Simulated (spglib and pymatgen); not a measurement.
```cif
data_Ca12Ga8P16
_chemical_formula_sum 'Ca12 Ga8 P16'
_space_group_name_H-M_alt 'C2/c'
_space_group_IT_number 15
_space_group_name_Hall '-C 2yc'
_cell_length_a 12.63749
_cell_length_b 9.85939
_cell_length_c 6.44723
_cell_angle_alpha 90.000
_cell_angle_beta 91.013
_cell_angle_gamma 90.000
loop_
_atom_site_label
_atom_site_type_symbol
_atom_site_symmetry_multiplicity
_atom_site_Wyckoff_symbol
_atom_site_fract_x
_atom_site_fract_y
_atom_site_fract_z
_atom_site_occupancy
Ca1 Ca 8 f 0.12153 0.12695 0.47388 1
Ca2 Ca 4 e 0.00000 0.60059 0.25000 1
Ga1 Ga 8 f 0.20269 0.37855 0.09154 1
P1 P 8 f 0.38580 0.32789 0.02184 1
P2 P 8 f 0.34579 0.08781 0.56193 1
```

Compute the powder pattern for Cu Kα1 radiation (λ = 1.54056 Å).

Simulated powder pattern, Cu Kα1, λ = 1.54056 Å (kinematic, ideal powder, no thermal factors, no anomalous dispersion; the 30 strongest lines at most, above 1 %, up to 2θ = 90°):

| 2θ (°) | d (Å) | I/Imax (%) | hkl |
|---|---|---|---|
| 11.37 | 7.773 | 24 | (110) |
| 14.01 | 6.318 | 62 | (200) |
| 17.76 | 4.989 | 24 | (-1 1 1) |
| 17.96 | 4.936 | 22 | (111) |
| 22.69 | 3.916 | 15 | (021) |
| 26.63 | 3.344 | 100 | (-2 2 1)+(-3 1 1) |
| 26.89 | 3.312 | 13 | (221) |
| 27.03 | 3.296 | 69 | (311) |
| 27.65 | 3.223 | 67 | (002) |
| 28.23 | 3.159 | 14 | (400) |
| 30.11 | 2.966 | 52 | (112) |
| 30.90 | 2.892 | 14 | (-2 0 2) |
| 35.93 | 2.498 | 16 | (-3 1 2) |
| 36.42 | 2.465 | 80 | (040) |
| 36.68 | 2.448 | 71 | (510) |
| 36.71 | 2.446 | 17 | (421) |
| 37.52 | 2.395 | 77 | (331) |
| 39.20 | 2.296 | 11 | (240) |
| 39.56 | 2.276 | 51 | (-4 0 2) |
| 39.88 | 2.259 | 43 | (132) |
| 45.23 | 2.003 | 36 | (530) |
| 46.04 | 1.970 | 36 | (023) |
| 46.33 | 1.958 | 17 | (042) |
| 51.15 | 1.784 | 21 | (-1 3 3) |
| 52.26 | 1.749 | 12 | (602) |
| 54.85 | 1.672 | 26 | (-4 4 2) |
| 58.88 | 1.567 | 11 | (-3 5 2) |
| 59.78 | 1.546 | 20 | (-2 6 1) |
| 63.72 | 1.459 | 14 | (821) |
| 72.25 | 1.307 | 14 | (371) |

The structure is the DFT-relaxed one (GGA, GGA+U or r2SCAN) of Materials Project entry mp-1189986. Worked out with spglib and pymatgen to 0.01 Å.
